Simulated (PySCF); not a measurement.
Gas-phase reaction: 3 SiF2(OH)2 → SiH4 + 2 SiF3OH + 2 O2

Method: PySCF energies plus ideal-gas RRHO corrections (1 bar). † marks an energy on the PBE0/def2-TZVP geometry and frequencies; other levels use their own. MP2 and CCSD(T) freeze the core. 6-31G* has spherical d functions here. Open shells (unrestricted): O2 (multiplicity 3); the rest are closed-shell singlets. B3LYP is the form with VWN-RPA correlation. No R ln 2 is added for the mirror-image form of SiF2(OH)2. SiF2(OH)2, SiF3OH: computed as isolated molecules; such fragments, hydroxides, amides, oligomers or adducts are transient or little studied in the gas. MP2 isn't extrapolated to the basis-set limit; its ΔH°(298 K) is 1245.9 kJ in def2-SVP and 1407.1 kJ in def2-TZVPP. CCSD(T) isn't extrapolated to the basis-set limit; its ΔH°(298 K) is 1188.4 kJ in def2-SVP and 1340.5 kJ in def2-TZVPP. The harmonic model lacks anharmonicity and excited electronic states, which grow with temperature; levels with a mode under 35 cm⁻¹ are left out. Internal rotation in SiF2(OH)2, SiF3OH is treated as a harmonic vibration of one conformer, which makes the entropy rough.

| level | ΔE electronic, kJ | ΔH°(298 K), kJ | ΔS°(298 K), J/K | ΔG°(600 K), kJ |
|---|---|---|---|---|
| B3LYP/6-31G* | 1178 | 1137 | 276 | 974 |
| B3LYP/def2-TZVP† | 1299 | 1256 | 272 | 1096 |
| CCSD(T)/def2-SVP† | 1232 | 1188 | 272 | 1028 |
| MP2/def2-SVP† | 1289 | 1246 | 272 | 1085 |
| MP2/def2-TZVPP† | 1450 | 1407 | 272 | 1246 |
| PBE/def2-SVP | 1172 | 1131 | 268 | 972 |
| PBE0/def2-TZVP | 1312 | 1269 | 272 | 1108 |
| LDA/def2-TZVP† | 1426 | 1383 | 272 | 1223 |
ΔH° is lowest at PBE/def2-SVP and highest at MP2/def2-TZVPP†. No reference value is set beside these.
